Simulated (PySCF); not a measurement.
Gas-phase reaction: 2 Sb + 6 HCl → 2 SbCl₃ + 3 H₂

Computed with PySCF and rigid-rotor harmonic-oscillator thermochemistry at 1 bar. † marks an energy on the PBE0/def2-TZVP geometry and frequencies; other levels use their own. MP2 and CCSD(T) freeze the core. Open shells (unrestricted): Sb (multiplicity 4); the rest are closed-shell singlets. Sb: scalar-relativistic def2 core potential, no spin-orbit coupling. MP2 isn't extrapolated to the basis-set limit; its ΔH°(298 K) is -401.9 kJ in def2-SVP and -546.4 kJ in def2-TZVPP. CCSD(T) isn't extrapolated to the basis-set limit; its ΔH°(298 K) is -379.3 kJ in def2-SVP and -526.0 kJ in def2-TZVPP. The harmonic model lacks anharmonicity and excited electronic states, which grow with temperature; levels with a mode under 35 cm⁻¹ are left out. Soft modes under 120 cm⁻¹ make the harmonic entropy rough for SbCl₃.

```json
[
 {"level": "BLYP/def2-TZVP†", "ΔE electronic, kJ": "-661", "ΔH°(298 K), kJ": "-674", "ΔS°(298 K), J/K": "-411", "ΔG°(600 K), kJ": "-431"},
 {"level": "CCSD(T)/def2-SVP†", "ΔE electronic, kJ": "-366", "ΔH°(298 K), kJ": "-379", "ΔS°(298 K), J/K": "-411", "ΔG°(600 K), kJ": "-136"},
 {"level": "CCSD(T)/def2-TZVPP†", "ΔE electronic, kJ": "-513", "ΔH°(298 K), kJ": "-526", "ΔS°(298 K), J/K": "-411", "ΔG°(600 K), kJ": "-283"},
 {"level": "M06-2X/def2-TZVP†", "ΔE electronic, kJ": "-541", "ΔH°(298 K), kJ": "-554", "ΔS°(298 K), J/K": "-411", "ΔG°(600 K), kJ": "-310"},
 {"level": "MP2/def2-SVP†", "ΔE electronic, kJ": "-389", "ΔH°(298 K), kJ": "-402", "ΔS°(298 K), J/K": "-411", "ΔG°(600 K), kJ": "-159"},
 {"level": "PBE/def2-SVP", "ΔE electronic, kJ": "-642", "ΔH°(298 K), kJ": "-654", "ΔS°(298 K), J/K": "-403", "ΔG°(600 K), kJ": "-416"},
 {"level": "PBE/def2-TZVP†", "ΔE electronic, kJ": "-669", "ΔH°(298 K), kJ": "-682", "ΔS°(298 K), J/K": "-411", "ΔG°(600 K), kJ": "-439"},
 {"level": "PBE0/def2-TZVP", "ΔE electronic, kJ": "-606", "ΔH°(298 K), kJ": "-619", "ΔS°(298 K), J/K": "-411", "ΔG°(600 K), kJ": "-376"},
 {"level": "r2SCAN/def2-TZVP†", "ΔE electronic, kJ": "-652", "ΔH°(298 K), kJ": "-665", "ΔS°(298 K), J/K": "-411", "ΔG°(600 K), kJ": "-422"},
 {"level": "LDA/def2-TZVP†", "ΔE electronic, kJ": "-785", "ΔH°(298 K), kJ": "-798", "ΔS°(298 K), J/K": "-411", "ΔG°(600 K), kJ": "-555"},
 {"level": "ωB97X-V/def2-TZVP†", "ΔE electronic, kJ": "-667", "ΔH°(298 K), kJ": "-680", "ΔS°(298 K), J/K": "-411", "ΔG°(600 K), kJ": "-436"}
]
```
ΔH° is lowest at LDA/def2-TZVP† and highest at CCSD(T)/def2-SVP†. No reference value is set beside these.
